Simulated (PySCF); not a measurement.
Gas-phase reaction: (CH₃)₂SiH₂ = SiH₄ + 2 CH₂

Computed with PySCF (xtb for GFN2) and rigid-rotor harmonic-oscillator thermochemistry at 1 bar. † marks an energy on the PBE0/def2-TZVP geometry and frequencies; other levels use their own. MP2 and CCSD(T) freeze the core. Open shells (unrestricted): CH₂ (multiplicity 3); the rest are closed-shell singlets. GFN2 has no spin-polarisation term. B3LYP is the form with VWN-RPA correlation. MP2 isn't extrapolated to the basis-set limit; its ΔH°(298 K) is 866.2 kJ in def2-SVP and 905.5 kJ in def2-TZVPP. CCSD(T) isn't extrapolated to the basis-set limit; its ΔH°(298 K) is 842.2 kJ in def2-SVP and 875.9 kJ in def2-TZVPP. The harmonic model lacks anharmonicity and excited electronic states, which grow with temperature; levels with a mode under 35 cm⁻¹ are left out. Internal rotation in (CH₃)₂SiH₂ is treated as a harmonic vibration of one conformer, which makes the entropy rough.

```tsv
level	ΔE electronic, kJ	ΔH°(298 K), kJ	ΔS°(298 K), J/K	ΔG°(600 K), kJ
B3LYP/def2-TZVP†	917	866	298	686
CCSD(T)/def2-SVP†	893	842	298	662
CCSD(T)/def2-TZVPP†	927	876	298	696
GFN2-xTB	1142	1088	293	910
M06-2X/def2-TZVP†	936	886	298	705
MP2/def2-TZVPP†	956	905	298	725
PBE0/def2-QZVP†	939	888	298	708
ωB97M-V/def2-TZVP†	958	907	298	727
```
ΔH° is lowest at CCSD(T)/def2-SVP† and highest at GFN2-xTB. No reference value is set beside these.
